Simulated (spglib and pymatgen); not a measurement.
## TiTeSe in P3m1

```cif
data_SeTeTi
_chemical_formula_sum 'Ti1 Te1 Se1'
_space_group_name_H-M_alt 'P3m1'
_space_group_IT_number 156
_space_group_name_Hall 'P 3 -2"'
_cell_length_a 3.68513
_cell_length_b 3.68513
_cell_length_c 6.63475
_cell_angle_alpha 90.000
_cell_angle_beta 90.000
_cell_angle_gamma 120.000
loop_
_atom_site_label
_atom_site_type_symbol
_atom_site_symmetry_multiplicity
_atom_site_Wyckoff_symbol
_atom_site_fract_x
_atom_site_fract_y
_atom_site_fract_z
_atom_site_occupancy
Ti1 Ti 1 a 0.00000 0.00000 0.97872 1
Te1 Te 1 c 0.66667 0.33333 0.25167 1
Se1 Se 1 b 0.33333 0.66667 0.76962 1
```

**Question.** What layers does a cut along (012) meet, and what is the surface unit cell?

**Answer.** Surface mesh 3.685 Å × 9.207 Å, angle 90.0°, area 33.93 Å². The stacking repeats (up to a lateral shift) every 2.300 Å. Layers (atoms within 0.1 Å grouped), per mesh:

```tsv
layer	height (Å)	atoms	gap to next (Å)
1	0.00	Te	0.28
2	0.28	Ti	0.57
3	0.85	Se	1.45
```

The structure is the DFT-relaxed one (GGA, GGA+U or r2SCAN) of Materials Project entry mp-1216648. (spglib and pymatgen; tolerance 0.01 Å.)
